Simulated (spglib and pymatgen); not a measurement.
Space group Cm (No. 8); a = 5.921 Å, b = 15.749 Å, c = 6.227 Å, α = 90.00°, β = 90.32°, γ = 90.00°

| atom | site | symmetry | x | y | z |
|---|---|---|---|---|---|
| Ba | 4b | 1 | 0.0106 | 0.1543 | 0.0043 |
| Bi | 4b | 1 | 0.0044 | 0.3101 | 0.5040 |
| N | 2a | m | 0.4942 | 0.5000 | 0.4929 |
| N | 2a | m | 0.4928 | 0.0000 | 0.9931 |
| O | 4b | 1 | 0.2546 | 0.2495 | 0.7243 |
| O | 4b | 1 | 0.2543 | 0.2504 | 0.2821 |
| O | 2a | m | 0.4839 | 0.5000 | 0.2891 |
| O | 4b | 1 | 0.4992 | 0.4298 | 0.5919 |
| O | 4b | 1 | 0.0962 | 0.4298 | 0.9989 |
| O | 2a | m | 0.2792 | 0.0000 | 0.9812 |

Q: Generate every atomic position in the conventional cell.

A: 32 atoms, in fractional coordinates:

```tsv
atom	x	y	z
Ba	0.0106	0.1543	0.0043
Ba	0.0106	0.8457	0.0043
Ba	0.5106	0.3457	0.0043
Ba	0.5106	0.6543	0.0043
Bi	0.0044	0.3101	0.5040
Bi	0.0044	0.6899	0.5040
Bi	0.5044	0.1899	0.5040
Bi	0.5044	0.8101	0.5040
N	0.4942	0.5000	0.4929
N	0.9942	0.0000	0.4929
N	0.4928	0.0000	0.9931
N	0.9928	0.5000	0.9931
O	0.2546	0.2495	0.7243
O	0.2546	0.7505	0.7243
O	0.7546	0.2505	0.7243
O	0.7546	0.7495	0.7243
O	0.2543	0.2504	0.2821
O	0.2543	0.7496	0.2821
O	0.7543	0.2496	0.2821
O	0.7543	0.7504	0.2821
O	0.4839	0.5000	0.2891
O	0.9839	0.0000	0.2891
O	0.4992	0.4298	0.5919
O	0.4992	0.5702	0.5919
O	0.9992	0.0702	0.5919
O	0.9992	0.9298	0.5919
O	0.0962	0.4298	0.9989
O	0.0962	0.5702	0.9989
O	0.5962	0.0702	0.9989
O	0.5962	0.9298	0.9989
O	0.2792	0.0000	0.9812
O	0.7792	0.5000	0.9812
```

The structure is the DFT-relaxed one (GGA, GGA+U or r2SCAN) of Materials Project entry mp-1228172. By spglib and pymatgen, symprec 0.01 Å.
